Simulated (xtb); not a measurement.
Input for xtb: GFN2-xTB on C2H6Ge (SMILES [CH3][Ge][CH3]), a point of a torsion scan.

```
$ xtb mol.xyz --gfn 2 --sp --chrg 0 --uhf 0
9

C      1.48625356    -0.06767756     0.04679393
Ge     0.21425287     0.62603513    -1.38053269
C     -1.06914145    -0.94427873    -1.22677897
H      1.88384178    -1.04122040    -0.23861463
H      2.33042027     0.60009490     0.21556897
H      0.96519417    -0.19272675     0.99547989
H     -0.55339885    -1.88144927    -1.43389875
H     -1.90974633    -0.86699838    -1.91558924
H     -1.47165138    -1.00901481    -0.21629282
```

The log:

```
[...]
           -------------------------------------------------
          |                Calculation Setup                |
           -------------------------------------------------



           -------------------------------------------------
          |                 G F N 2 - x T B                 |
           -------------------------------------------------

        Reference                      10.1021/acs.jctc.8b01176
      * Hamiltonian:
        H0-scaling (s, p, d)           1.850000    2.230000    2.230000
        zeta-weighting                 0.500000
      * Dispersion:
        s8                             2.700000
        a1                             0.520000
        a2                             5.000000
        s9                             5.000000
      * Repulsion:
        kExp                           1.500000    1.000000
        rExp                           1.000000
      * Coulomb:
        alpha                          2.000000
        third order                    shell-resolved
        anisotropic                    true
        a3                             3.000000
        a5                             4.000000
        cn-shift                       1.200000
        cn-exp                         4.000000
        max-rad                        5.000000


          ...................................................
          :                      SETUP                      :
          :.................................................:
          :  # basis functions                  24          :
          :  # atomic orbitals                  23          :
          :  # shells                           13          :
          :  # electrons                        18          :
          :  max. iterations                   250          :
          :  Hamiltonian                  GFN2-xTB          :
          :  restarted?                      false          :
          :  GBSA solvation                  false          :
          :  PC potential                    false          :
          :  electronic temp.          300.0000000     K    :
          :  accuracy                    1.0000000          :
          :  -> integral cutoff          0.2500000E+02      :
          :  -> integral neglect         0.1000000E-07      :
          :  -> SCF convergence          0.1000000E-05 Eh   :
          :  -> wf. convergence          0.1000000E-03 e    :
          :  Broyden damping             0.4000000          :
          :  net charge                          0          :
          :  unpaired electrons                  0          :
          ...................................................

 iter      E             dE          RMSdq      gap      omega  full diag
   1     -9.1941394 -0.919414E+01  0.137E+01    1.87       0.0  T
   2     -9.2248598 -0.307204E-01  0.614E+00    3.64       1.0  T
   3     -9.3284708 -0.103611E+00  0.617E+00    2.39       1.0  T
   4     -9.3512588 -0.227880E-01  0.132E+00    2.68       1.0  T
   5     -9.3537518 -0.249295E-02  0.147E-01    2.83       1.0  T
   6     -9.3538631 -0.111277E-03  0.509E-02    2.81       1.0  T
   7     -9.3538652 -0.218049E-05  0.117E-02    2.81       2.8  T
   8     -9.3538655 -0.227938E-06  0.187E-03    2.81      17.8  T
   9     -9.3538655 -0.148365E-09  0.167E-04    2.81     199.4  T
  10     -9.3538655 -0.238707E-10  0.119E-04    2.81     280.3  T

   *** convergence criteria satisfied after 10 iterations ***

         #    Occupation            Energy/Eh            Energy/eV
      -------------------------------------------------------------
         1        2.0000           -0.6097479             -16.5921
       ...           ...                  ...                  ...
         3        2.0000           -0.5443569             -14.8127
         4        2.0000           -0.4557859             -12.4026
         5        2.0000           -0.4545237             -12.3682
         6        2.0000           -0.4457140             -12.1285
         7        2.0000           -0.4449511             -12.1077
         8        2.0000           -0.3826652             -10.4129
         9        2.0000           -0.3529104              -9.6032 (HOMO)
        10                         -0.2497902              -6.7971 (LUMO)
        11                         -0.1192545              -3.2451
        12                         -0.0762856              -2.0758
        13                          0.0574892               1.5644
        14                          0.0578574               1.5744
       ...                                ...                  ...
        23                          0.7354966              20.0139
      -------------------------------------------------------------
                  HL-Gap            0.1031203 Eh            2.8060 eV
             Fermi-level           -0.3013503 Eh           -8.2002 eV

 SCC (total)                   0 d,  0 h,  0 min,  0.003 sec
 SCC setup                      ...        0 min,  0.000 sec (  2.411%)
 Dispersion                     ...        0 min,  0.000 sec (  1.116%)
 classical contributions        ...        0 min,  0.000 sec (  0.477%)
 integral evaluation            ...        0 min,  0.000 sec ( 16.935%)
 iterations                     ...        0 min,  0.001 sec ( 47.123%)
 molecular gradient             ...        0 min,  0.001 sec ( 28.620%)
 printout                       ...        0 min,  0.000 sec (  3.126%)

         :::::::::::::::::::::::::::::::::::::::::::::::::::::
         ::                     SUMMARY                     ::
         :::::::::::::::::::::::::::::::::::::::::::::::::::::
         :: total energy              -9.243557958485 Eh    ::
         :: gradient norm              0.000025701175 Eh/a0 ::
         :: HOMO-LUMO gap              2.806045549585 eV    ::
         ::.................................................::
         :: SCC energy                -9.353864632123 Eh    ::
         :: -> isotropic ES           -0.002668565017 Eh    ::
         :: -> anisotropic ES          0.002633480911 Eh    ::
         :: -> anisotropic XC          0.004458984605 Eh    ::
         :: -> dispersion             -0.004008088417 Eh    ::
         :: repulsion energy           0.110306673638 Eh    ::
         :: add. restraining           0.000000000000 Eh    ::
         :: total charge               0.000000000000 e     ::
         :::::::::::::::::::::::::::::::::::::::::::::::::::::

           -------------------------------------------------
          |                Property Printout                |
           -------------------------------------------------

    * Orbital Energies and Occupations

         #    Occupation            Energy/Eh            Energy/eV
      -------------------------------------------------------------
         1        2.0000           -0.6097479             -16.5921
         2        2.0000           -0.5551554             -15.1065
         3        2.0000           -0.5443569             -14.8127
         4        2.0000           -0.4557859             -12.4026
         5        2.0000           -0.4545237             -12.3682
         6        2.0000           -0.4457140             -12.1285
         7        2.0000           -0.4449511             -12.1077
         8        2.0000           -0.3826652             -10.4129
         9        2.0000           -0.3529104              -9.6032 (HOMO)
        10                         -0.2497902              -6.7971 (LUMO)
        11                         -0.1192545              -3.2451
        12                         -0.0762856              -2.0758
        13                          0.0574892               1.5644
        14                          0.0578574               1.5744
Note: The following floating-point exceptions are signalling: IEEE_UNDERFLOW_FLAG IEEE_DENORMAL
normal termination of xtb
        15                          0.1312731               3.5721
        16                          0.1698351               4.6214
        17                          0.2066300               5.6227
        18                          0.2139458               5.8218
        19                          0.2284059               6.2152
        20                          0.2384994               6.4899
       ...                                ...                  ...
        23                          0.7354966              20.0139
      -------------------------------------------------------------
                  HL-Gap            0.1031203 Eh            2.8060 eV
             Fermi-level           -0.3013503 Eh           -8.2002 eV

     #   Z          covCN         q      C6AA      α(0)
     1   6 C        3.646    -0.193    24.683     7.140
     2  32 Ge       1.744     0.210   251.724    33.164
     3   6 C        3.646    -0.193    24.683     7.140
     4   1 H        0.925     0.033     2.538     2.491
     5   1 H        0.925     0.021     2.724     2.581
     6   1 H        0.925     0.034     2.536     2.490
     7   1 H        0.925     0.034     2.536     2.490
     8   1 H        0.925     0.021     2.724     2.581
     9   1 H        0.925     0.033     2.538     2.491

 Mol. C6AA /au·bohr⁶  :       1228.875953
 Mol. C8AA /au·bohr⁸  :      55970.214689
 Mol. α(0) /au        :         62.569393


Wiberg/Mayer (AO) data.
largest (>0.10) Wiberg bond orders for each atom

 ---------------------------------------------------------------------------
     #   Z sym  total        # sym  WBO       # sym  WBO       # sym  WBO
 ---------------------------------------------------------------------------
     1   6 C    3.950 --     2 Ge   1.051     5 H    0.970     6 H    0.957
                             4 H    0.956
     2  32 Ge   2.310 --     1 C    1.051     3 C    1.051
     3   6 C    3.950 --     2 Ge   1.051     8 H    0.970     7 H    0.957
                             9 H    0.956
     4   1 H    0.999 --     1 C    0.956
     5   1 H    1.000 --     1 C    0.970
     6   1 H    0.999 --     1 C    0.957
     7   1 H    0.999 --     3 C    0.957
     8   1 H    1.000 --     3 C    0.970
     9   1 H    0.999 --     3 C    0.956
 ---------------------------------------------------------------------------

Topologies differ in total number of bonds
Writing topology from bond orders to xtbtopo.mol

molecular dipole:
                 x           y           z       tot (Debye)
 q only:        0.002       0.346      -0.242
   full:       -0.000      -0.020       0.014       0.063
molecular quadrupole (traceless):
                xx          xy          yy          xz          yz          zz
 q only:       -1.517      -0.382       0.304      -1.009      -1.435       1.213
  q+dip:       -0.296      -0.149       0.270      -0.193      -0.172       0.026
   full:       -0.139      -1.100      -0.476      -1.538       1.669       0.615


           -------------------------------------------------
          | TOTAL ENERGY               -9.243557958485 Eh   |
          | GRADIENT NORM               0.000025701175 Eh/α |
          | HOMO-LUMO GAP               2.806045549585 eV   |
           -------------------------------------------------

------------------------------------------------------------------------
------------------------------------------------------------------------
 total:
 SCF:
```

The run finished.

Cost: about 0.020 core-seconds (a rough figure).
